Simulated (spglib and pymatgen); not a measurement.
**S structure problem**

Given:

```
S
1.0
    6.46746    -5.18295     0.00000
    6.46746     5.18295     0.00000
   -2.39201     0.00000     8.23619
S
20
Direct
  0.75088   0.91834   0.14178
  0.24912   0.08166   0.85822
  0.08166   0.24912   0.35822
  0.91834   0.75088   0.64178
  0.99630   0.59880   0.81272
  0.00370   0.40120   0.18728
  0.40120   0.00370   0.68728
  0.59880   0.99630   0.31272
  0.38836   0.76320   0.56953
  0.61164   0.23680   0.43047
  0.23680   0.61164   0.93047
  0.76320   0.38836   0.06953
  0.53598   0.61140   0.72972
  0.46402   0.38860   0.27028
  0.38860   0.46402   0.77028
  0.61140   0.53598   0.22972
  0.00862   0.13710   0.72737
  0.99138   0.86290   0.27263
  0.86290   0.99138   0.77263
  0.13710   0.00862   0.22737
```

Task: Reduce this cell to its standard setting and name the space group.

Result: Monoclinic, point group 2/m, Pearson symbol mS40; the primitive cell holds 20 atoms. Sites, in one of the equivalent choices of origin:

Space group C2/c (No. 15); a = 12.935 Å, b = 10.366 Å, c = 8.577 Å, α = γ = 90.00°, β = 106.19°

```json
[
 {"atom": "S", "site": "8f", "symmetry": "1", "x": "0.1654", "y": "0.0837", "z": "0.3582"},
 {"atom": "S", "site": "8f", "symmetry": "1", "x": "0.2025", "y": "0.1988", "z": "0.1873"},
 {"atom": "S", "site": "8f", "symmetry": "1", "x": "0.0758", "y": "0.3126", "z": "0.0695"},
 {"atom": "S", "site": "8f", "symmetry": "1", "x": "0.0737", "y": "0.4623", "z": "0.2297"},
 {"atom": "S", "site": "8f", "symmetry": "1", "x": "0.0729", "y": "0.0642", "z": "0.7274"}
]
```

Structure: Materials Project mp-557376, relaxed with DFT. Worked out with spglib and pymatgen to 0.01 Å.
